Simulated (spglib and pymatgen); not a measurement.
```
CELL_PARAMETERS angstrom
      2.74319    -4.16404     0.00000
      2.74319     4.16404     0.00000
      0.00000     0.00000     6.33675
ATOMIC_POSITIONS crystal
  Mg 0.00000 0.00000 0.00000
  Mg 0.00000 0.00000 0.50000
  Cr 0.35858 0.64142 0.75000
  Cr 0.64142 0.35858 0.25000
  O  0.72580 0.77910 0.75000
  O  0.27420 0.22090 0.25000
  O  0.77910 0.72580 0.25000
  O  0.22090 0.27420 0.75000
  O  0.24643 0.75357 0.95795
  O  0.75357 0.24643 0.04205
  O  0.75357 0.24643 0.45795
  O  0.24643 0.75357 0.54205
```

Q: Compute the reciprocal basis b1, b2, b3 (a_i·b_j = 2π δ_ij).

A: rows in 1/Å:
```
 1.1452  -0.7545   0.0000
 1.1452   0.7545   0.0000
 0.0000   0.0000   0.9915
```

Zone volume 1.713 Å⁻³.

Q: How many irreducible k-points remain of a Γ-centred 6×6×4 mesh, with time reversal?

A: 39 of 144.

Structure: Materials Project mp-19120, relaxed with DFT. By spglib and pymatgen, symprec 0.01 Å.
